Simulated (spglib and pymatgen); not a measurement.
```
CELL_PARAMETERS angstrom
      6.46000     0.00000     0.00000
      0.00000     6.46000     0.00000
      0.00000     0.00000     6.46000
ATOMIC_POSITIONS crystal
  Mg 0.50000 0.50000 0.00000
  Mg 0.00000 0.50000 0.50000
  Mg 0.00000 0.00000 0.00000
  Mg 0.50000 0.00000 0.50000
  Se 0.10620 0.89380 0.39380
  Se 0.89380 0.10620 0.60620
  Se 0.39380 0.10620 0.89380
  Se 0.60620 0.89380 0.10620
  Se 0.60620 0.60620 0.60620
  Se 0.39380 0.39380 0.39380
  Se 0.89380 0.39380 0.10620
  Se 0.10620 0.60620 0.89380
```

Task: Give it as an XYZ file.

Result: 
```xyz
12
Lattice="6.4600 0.0000 0.0000 0.0000 6.4600 0.0000 0.0000 0.0000 6.4600" Properties=species:S:1:pos:R:3 pbc="T T T"
Mg     3.2300     3.2300     0.0000
Mg     0.0000     3.2300     3.2300
Mg     0.0000     0.0000     0.0000
Mg     3.2300     0.0000     3.2300
Se     0.6861     5.7739     2.5439
Se     5.7739     0.6861     3.9161
Se     2.5439     0.6861     5.7739
Se     3.9161     5.7739     0.6861
Se     3.9161     3.9161     3.9161
Se     2.5439     2.5439     2.5439
Se     5.7739     2.5439     0.6861
Se     0.6861     3.9161     5.7739
```

Coordinates from mp-1103590 of the Materials Project (computed, not measured). By spglib and pymatgen, symprec 0.01 Å.
